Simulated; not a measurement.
Output of an unnamed-code run (abridged):

```
WARN dft: RAYON_NUM_THREADS=1 ignored (pool sized by the plan → 1); use --threads N
scf.n_bands auto-derived: 69 (N_el = 112.0; filled up to band 56; 68 by the electrons, moments and atoms)
Pseudopotentials: kind: paw
Pseudopotential: Ru, paw, valence charge 16
Pseudopotential: S, paw, valence charge 6
Crystal: 12 atoms, lattice volume = 176.615 Å³
Basis set: ecut = 420 eV, 3407 PW (Γ), exchange–correlation on 80×80×80 points (8 copies of the dense FFT grid, shifted against one another)
Bands: 69, of which v1, the nominal top of the filled ones, is band 56 counted from 1 (55 counted from 0)
Symmetry: 1 space group operations
Space group: P1 (ITA 1), of the structure as read, at distance tolerance 5.6e-5 Å
k-points: 14 of 27 (time reversal used)
Initial density: superposition of atomic densities (neutral atoms: chi_scale 0, normalization atom), corrected by the library's trained network
Initial wavefunctions: pseudopotential atomic-orbital guess
Eigensolver: davidson
Functional: x = pbe(κ = 0.804, μ = 0.2195149727645171), c = pbe(β = 0.06672455060314922)
SCF iter   1: F=—  HF=-30737.487696 eV  |F-HF|=—  |Δ(HF+E_count)|=         —  Δρ=2.72e-3  dr2=8.37e-3  ethr=1.77e-3  ⟨swp⟩=7.1  Hψ=3788  notcnv=0
all-band conjugate gradients solve this SCF's bands
preconditioner: auto → Resta (q_TF=auto, 2.529 Å⁻¹)
SCF iter   2: F=—  HF=-30737.484191 eV  |F-HF|=—  |Δ(HF+E_count)|=   3.51e-3  Δρ=1.51e-3  dr2=2.13e-3  ethr=7.47e-6  ⟨swp⟩=2.1  Hψ=1894  notcnv=0
SCF iter   3: F=—  HF=-30737.485093 eV  |F-HF|=—  |Δ(HF+E_count)|=   9.03e-4  Δρ=2.68e-4  dr2=1.25e-4  ethr=1.90e-6  ⟨swp⟩=2.4  Hψ=1614  notcnv=0
SCF iter   4: F=—  HF=-30737.485103 eV  |F-HF|=—  |Δ(HF+E_count)|=   9.23e-6  Δρ=1.06e-4  dr2=2.03e-5  ethr=1.12e-7  ⟨swp⟩=1.8  Hψ=1362  notcnv=0
SCF iter   5: F=—  HF=-30737.484814 eV  |F-HF|=—  |Δ(HF+E_count)|=   2.89e-4  Δρ=1.49e-5  dr2=4.70e-7  ethr=1.81e-8  ⟨swp⟩=2.0  Hψ=1411  notcnv=0
SCF iter   6: F=-30737.484814 eV  HF=-30737.484814 eV  |F-HF|=1.46e-8  |Δ(HF+E_count)|=   2.40e-8  Δρ=4.12e-6  dr2=4.11e-8  ethr=8.93e-11  ⟨swp⟩=6.4  Hψ=4008  notcnv=0
SCF 1 converged in 6 iterations: F = -30737.484814 eV  dr2 = 4.11e-8
SCF converged after 6 iterations
Free energy (F): -30737.484814 eV
Harris-Foulkes:  -30737.484814 eV  (|F-HF|=1.46e-8)
Internal energy: -30737.455054 eV  (E = F + TS)
E sigma→0 (E₀):  -30737.469934 eV
Entropy (-TS):   -0.029760 eV (-2.480 meV/atom)
Fermi energy:    14.026712 eV
--- Per-component energies (eV) ---
  E_band       = -492.611400
  E_kinetic    = 2937.903967
  E_local      = -8155.982355  (includes V_loc(G=0)·N_el)
  E_nonlocal   = 1602.852420
  E_hartree    = 2860.607867
  E_xc         = -1547.283983
  E_vxc        = -1668.508621  (∫ρ·V_xc dr)
  E_paw        = -18648.164666  (= ΣΔE_a)
  E_vpaw       = -930.099645  (= ΣTr[D̂ρ^β])
  E_aug_tail   = -0.000713  (compensation charges beyond the density's cutoff)
  E_ewald      = -9787.387591
  E_smearing   = -0.029760  (= −TS)
  E_closure    = 0.000000  (closes the sum)
  Σ components = -30737.484814   (vs F -30737.484814, Δ=0.00e0)
--- Forces (eV/Å), atoms counted from 1 ---
  atom   1  Ru     1.09792268     0.02455206    -0.52840217
  atom   2  Ru     0.20539435    -1.67797293    -2.29017833
  atom   3  Ru    -0.44359117     0.83140007    -0.01035122
  atom   4  Ru    -0.59536282     1.09679268    -0.89487381
  atom   5  S      0.23624173     0.26023178    -0.45876991
  atom   6  S      0.41721565     0.16208607     0.76924436
  atom   7  S     -0.27795051     0.27492788     1.71116064
  atom   8  S     -1.08765422    -0.11971695    -0.48654730
  atom   9  S      0.68791924    -0.18058141     0.90477681
  atom  10  S     -0.61503815    -0.35964865    -0.14612558
  atom  11  S      0.65501452    -0.27001725     0.11550323
  atom  12  S     -0.28010470    -0.04204640     1.31454442
  max |Σ_I F_I| component: 1.89e-5 eV/Å
--- Stress (GPa, compression-positive) ---
        4.541424       0.195508      -0.460836
        0.195509       4.924312       0.786728
       -0.460836       0.786726       5.427265
  P = ⅓ Tr σ = 4.9643 GPa (49.643 kbar)
  The stress holds the Pulay correction. Without it, at fixed plane waves, as pw.x and ABINIT print it: P = 4.9275 GPa
--- Band table (eV; the first three rows and the last of 14) ---
  k-point 0: bands = ["-58.4842", "-58.4733", "-58.3855", "-58.3014", "-28.6551", "-28.6298", "-28.5974", "-28.5904", "-28.5444", "-28.4893", "-28.4442", "-28.4230", "-28.4135", "-28.3981", "-28.2999", "-28.2017", "-2.8559", "-1.5854", "-1.3735", [...]
  k-point 1: bands = ["-58.4842", "-58.4733", "-58.3855", "-58.3014", "-28.6550", "-28.6297", "-28.5971", "-28.5904", "-28.5447", "-28.4894", "-28.4441", "-28.4225", "-28.4145", "-28.3984", "-28.3000", "-28.2018", "-2.5319", "-1.6823", "-1.4394", [...]
  k-point 2: bands = ["-58.4842", "-58.4733", "-58.3855", "-58.3014", "-28.6549", "-28.6298", "-28.5962", "-28.5916", "-28.5444", "-28.4893", "-28.4444", "-28.4223", "-28.4145", "-28.3982", "-28.3001", "-28.2018", "-2.5075", "-1.8109", "-1.2595", [...]
  k-point 13: bands = ["-58.4842", "-58.4733", "-58.3855", "-58.3014", "-28.6551", "-28.6301", "-28.5962", "-28.5916", "-28.5447", "-28.4893", "-28.4446", "-28.4239", "-28.4130", "-28.3980", "-28.3000", "-28.2019", "-1.9746", "-1.5450", "-1.3560", [...]
```

The structure:

```xyz
12
Lattice="5.6106 0.0000 0.0000 0.0000 5.6106 0.0000 0.0000 0.0000 5.6106" Properties=species:S:1:pos:R:3 pbc="T T T"
Ru    -0.0288    -0.0147     0.0011
Ru     2.7897     0.0972     2.9079
Ru     2.8343     2.7653     0.0182
Ru     0.0203     2.7574     2.8120
S      2.1555     2.1696     2.2018
S      0.6240     3.4130     4.9285
S      4.9762     0.6216     3.3529
S      3.5027     4.9755     0.6867
S      3.3902     3.4643     3.4137
S      5.0204     2.1666     0.6284
S      0.5877     4.9815     2.1500
S      2.1810     0.6556     4.9519
```

Q: What input produced this log?

A: Other spellings and defaults could give the same log, and not every line can be read from it. The input that was run (DFT, PBE, plane waves, default PAW files):

Input for a build of the unnamed code from before 0.2:
```yaml
crystal:
  lattice:
    - [5.610600, 0.000000, 0.000000]
    - [0.000000, 5.610600, 0.000000]
    - [0.000000, 0.000000, 5.610600]
  atoms:
    - { symbol: Ru, position: [-0.005135, -0.002618, 0.000193] }
    - { symbol: Ru, position: [0.497223, 0.017320, 0.518294] }
    - { symbol: Ru, position: [0.505174, 0.492873, 0.003252] }
    - { symbol: Ru, position: [0.003615, 0.491459, 0.501190] }
    - { symbol: S, position: [0.384176, 0.386700, 0.392435] }
    - { symbol: S, position: [0.111213, 0.608316, 0.878422] }
    - { symbol: S, position: [0.886926, 0.110798, 0.597593] }
    - { symbol: S, position: [0.624296, 0.886811, 0.122402] }
    - { symbol: S, position: [0.604251, 0.617456, 0.608429] }
    - { symbol: S, position: [0.894799, 0.386158, 0.111996] }
    - { symbol: S, position: [0.104740, 0.887874, 0.383206] }
    - { symbol: S, position: [0.388722, 0.116853, 0.882590] }
basis:
  ecutwfc: 420.0 eV
kpoints:
  mp_grid:
    grid: [3, 3, 3]
hamiltonian:
  xc: pbe
  pseudopotentials:
    kind: paw
scf:
  occupations:
    method: fermi_dirac
    width: 0.136 eV
output:
  forces: true
  eigenvalues: true
  stress: true
```

The starting cell comes from a database of published, mostly measured structures (it also holds non-ambient and calculated ones), without a prior relaxation at this level. Its atoms were displaced at random from the sites of space group no. 205. With a pressure of about 5 GPa the cell is away from its equilibrium volume at this level. Forces in this geometry exceed 1 eV/Å. The unnamed code's pressure includes its estimate of the finite-basis (Pulay) stress.

The unnamed code is a first-principles code.
